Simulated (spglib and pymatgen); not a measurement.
## MgAlPO5: one structure

```yaml
crystal:
  lattice:
    - [7.10162, 0.00000, 0.00000]
    - [0.00000, 10.29208, 0.00000]
    - [-0.03109, 0.00000, 5.24901]
  atoms:
    - { symbol: Mg, position: [0.97950, 0.85700, 0.90790] }
    - { symbol: Mg, position: [0.02050, 0.14300, 0.09210] }
    - { symbol: Mg, position: [0.02050, 0.35700, 0.59210] }
    - { symbol: Mg, position: [0.97950, 0.64300, 0.40790] }
    - { symbol: Al, position: [0.64050, 0.82960, 0.32440] }
    - { symbol: Al, position: [0.35950, 0.17040, 0.67560] }
    - { symbol: Al, position: [0.35950, 0.32960, 0.17560] }
    - { symbol: Al, position: [0.64050, 0.67040, 0.82440] }
    - { symbol: P, position: [0.77930, 0.09360, 0.58710] }
    - { symbol: P, position: [0.22070, 0.90640, 0.41290] }
    - { symbol: P, position: [0.22070, 0.59360, 0.91290] }
    - { symbol: P, position: [0.77930, 0.40640, 0.08710] }
    - { symbol: O, position: [0.72900, 0.78990, 0.02780] }
    - { symbol: O, position: [0.27100, 0.21010, 0.97220] }
    - { symbol: O, position: [0.27100, 0.28990, 0.47220] }
    - { symbol: O, position: [0.72900, 0.71010, 0.52780] }
    - { symbol: O, position: [0.11650, 0.96030, 0.17970] }
    - { symbol: O, position: [0.88350, 0.03970, 0.82030] }
    - { symbol: O, position: [0.88350, 0.46030, 0.32030] }
    - { symbol: O, position: [0.11650, 0.53970, 0.67970] }
    - { symbol: O, position: [0.60410, 0.33320, 0.17120] }
    - { symbol: O, position: [0.39590, 0.66680, 0.82880] }
    - { symbol: O, position: [0.39590, 0.83320, 0.32880] }
    - { symbol: O, position: [0.60410, 0.16680, 0.67120] }
    - { symbol: O, position: [0.72250, 0.98320, 0.40910] }
    - { symbol: O, position: [0.27750, 0.01680, 0.59090] }
    - { symbol: O, position: [0.27750, 0.48320, 0.09090] }
    - { symbol: O, position: [0.72250, 0.51680, 0.90910] }
    - { symbol: O, position: [0.91030, 0.18490, 0.44030] }
    - { symbol: O, position: [0.08970, 0.81510, 0.55970] }
    - { symbol: O, position: [0.08970, 0.68490, 0.05970] }
    - { symbol: O, position: [0.91030, 0.31510, 0.94030] }
```

Question: Determine the space group and list the independent atoms.

Answer: Monoclinic, point group 2/m, Pearson symbol mP32; the primitive cell holds 32 atoms. Sites, in one of the equivalent choices of origin:

Space group P2₁/c (No. 14); a = 7.1016 Å, b = 10.2921 Å, c = 5.2491 Å, α = γ = 90.00°, β = 90.34°

| atom | site | symmetry | x | y | z |
|---|---|---|---|---|---|
| Mg | 4e | 1 | 0.0205 | 0.1430 | 0.0921 |
| Al | 4e | 1 | 0.3595 | 0.3296 | 0.1756 |
| P | 4e | 1 | 0.7793 | 0.4064 | 0.0871 |
| O | 4e | 1 | 0.2710 | 0.2899 | 0.4722 |
| O | 4e | 1 | 0.1165 | 0.9603 | 0.1797 |
| O | 4e | 1 | 0.6041 | 0.3332 | 0.1712 |
| O | 4e | 1 | 0.2775 | 0.4832 | 0.0909 |
| O | 4e | 1 | 0.0897 | 0.6849 | 0.0597 |

Coordinates from mp-555548 of the Materials Project (computed, not measured). Worked out with spglib and pymatgen to 0.01 Å.
